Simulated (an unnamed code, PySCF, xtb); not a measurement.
Homolysis of single bonds, series allenyl-X. All species are isolated molecules in the gas phase. One relaxed conformer stands for each flexible species; it need not be the lowest. Strings in code marks are SMILES.

Quantity: homolytic bond dissociation enthalpy at 298 K (no spin–orbit term), in kcal/mol. The restricted reference of `C=C=CCl` and `C=C=CBr` is unstable towards unrestricted orbitals. Thermal and zero-point terms are GFN2-xTB rigid-rotor harmonic values (xtb).

Level 1: frozen-core MP2/def2-TZVPP // B3LYP-D3(BJ)/def2-TZVP (unnamed code)
Level 2: B3LYP/6-31G* // B3LYP-D3(BJ)/def2-TZVP (PySCF)
Level 3: PBE/6-31G* // B3LYP-D3(BJ)/def2-TZVP (PySCF)
Level 4: HF/def2-TZVPP // B3LYP-D3(BJ)/def2-TZVP (unnamed code)

```tsv
species	level 2	level 3	level 4
C–Cl bond of `C=C=CCl`, giving `[CH]=C=C` and `[Cl]`	68.7	77.0	35.0
C–N bond of `C=C=CN`, giving `[CH]=C=C` and `[NH2]`	77.0	84.5	40.6
C–O bond of `C=C=COC`, giving `C[O]` and `[CH]=C=C`	71.6	78.4	33.6
C–C bond of `C=C=CC`, giving `[CH3]` and `[CH]=C=C`	79.5	85.1	47.6
B–C bond of `BC=C=C`, giving `[BH2]` and `[CH]=C=C`	101.4	105.4	71.0
C–Si bond of `C=C=C[SiH3]`, giving `[CH]=C=C` and `[SiH3]`	75.4	77.9	52.7
C–C bond of `C=C=CCC`, giving `[CH2]C` and `[CH]=C=C`	76.1	81.4	46.2
C–Br bond of `C=C=CBr`, giving `[Br]` and `[CH]=C=C`	58.8	66.8	25.1
```

Question: What does level 1 give for each?

Answer: 
- C–Cl bond of `C=C=CCl`, giving `[CH]=C=C` and `[Cl]`: 81.1
- C–N bond of `C=C=CN`, giving `[CH]=C=C` and `[NH2]`: 88.4
- C–O bond of `C=C=COC`, giving `C[O]` and `[CH]=C=C`: 89.5
- C–C bond of `C=C=CC`, giving `[CH3]` and `[CH]=C=C`: 89.4
- B–C bond of `BC=C=C`, giving `[BH2]` and `[CH]=C=C`: 108.9
- C–Si bond of `C=C=C[SiH3]`, giving `[CH]=C=C` and `[SiH3]`: 87.9
- C–C bond of `C=C=CCC`, giving `[CH2]C` and `[CH]=C=C`: 89.2
- C–Br bond of `C=C=CBr`, giving `[Br]` and `[CH]=C=C`: 71.4
